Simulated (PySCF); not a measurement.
Gas-phase reaction: 2 B + 5 C₂H₄ → 2 B(CH₃)₃ + C₄H₂

Energies from PySCF, thermal terms from the rigid-rotor harmonic-oscillator model, ideal gas at 1 bar. † marks an energy on the PBE0/def2-TZVP geometry and frequencies; other levels use their own. 6-31G* has spherical d functions here. Open shells (unrestricted): B (multiplicity 2); the rest are closed-shell singlets. Spin-orbit splitting is ignored; it lowers the true energy and changes the entropy of B. B3LYP is the form with VWN-RPA correlation.

| level | ΔH°(298 K), kJ |
|---|---|
| B3LYP/6-31G* | [?] |
| HF/6-31G* | [?] |
| PBE0/def2-TZVP | -1240 |
| r2SCAN/def2-TZVP† | -1253 |
| LDA/def2-TZVP† | -1444 |

Q: Some entries are withheld; supply them.

A: 
- B3LYP/6-31G*, ΔH°(298 K), kJ: -1186
- HF/6-31G*, ΔH°(298 K), kJ: -990
